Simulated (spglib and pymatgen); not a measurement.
Ca₃Al₂Ge₃: a form to analyse

Consider the following.

```
CELL_PARAMETERS angstrom
     11.39214     0.00000     0.00000
      0.00000     4.33626     0.00000
      0.00000     0.00000    14.78043
ATOMIC_POSITIONS crystal
  Ca 0.39430 0.25000 0.06630
  Ca 0.60570 0.75000 0.93370
  Ca 0.10570 0.75000 0.56630
  Ca 0.89430 0.25000 0.43370
  Ca 0.10570 0.25000 0.93780
  Ca 0.89430 0.75000 0.06220
  Ca 0.39430 0.75000 0.43780
  Ca 0.60570 0.25000 0.56220
  Ca 0.87750 0.75000 0.79700
  Ca 0.12250 0.25000 0.20300
  Ca 0.62250 0.25000 0.29700
  Ca 0.37750 0.75000 0.70300
  Al 0.36140 0.75000 0.20940
  Al 0.63860 0.25000 0.79060
  Al 0.13860 0.25000 0.70940
  Al 0.86140 0.75000 0.29060
  Al 0.18420 0.25000 0.41100
  Al 0.81580 0.75000 0.58900
  Al 0.31580 0.75000 0.91100
  Al 0.68420 0.25000 0.08900
  Ge 0.42890 0.25000 0.86330
  Ge 0.57110 0.75000 0.13670
  Ge 0.07110 0.75000 0.36330
  Ge 0.92890 0.25000 0.63670
  Ge 0.35950 0.25000 0.29920
  Ge 0.64050 0.75000 0.70080
  Ge 0.14050 0.75000 0.79920
  Ge 0.85950 0.25000 0.20080
  Ge 0.79920 0.25000 0.93390
  Ge 0.20080 0.75000 0.06610
  Ge 0.70080 0.75000 0.43390
  Ge 0.29920 0.25000 0.56610
```

Q: What is the symmetry of this crystal? Give space group, standard cell and sites.

A: Orthorhombic, point group mmm, Pearson symbol oP32; the primitive cell holds 32 atoms. Sites, in one of the equivalent choices of origin:

Space group Pnma (No. 62); a = 11.392 Å, b = 4.336 Å, c = 14.780 Å, α = β = γ = 90.00°

| atom | site | symmetry | x | y | z |
|---|---|---|---|---|---|
| Ca | 4c | .m. | 0.3943 | 0.2500 | 0.0663 |
| Ca | 4c | .m. | 0.1057 | 0.2500 | 0.9378 |
| Ca | 4c | .m. | 0.1225 | 0.2500 | 0.2030 |
| Al | 4c | .m. | 0.1386 | 0.2500 | 0.7094 |
| Al | 4c | .m. | 0.1842 | 0.2500 | 0.4110 |
| Ge | 4c | .m. | 0.0711 | 0.7500 | 0.3633 |
| Ge | 4c | .m. | 0.3595 | 0.2500 | 0.2992 |
| Ge | 4c | .m. | 0.2008 | 0.7500 | 0.0661 |

Structure: Materials Project mp-27997, relaxed with DFT. Worked out with spglib and pymatgen to 0.01 Å.
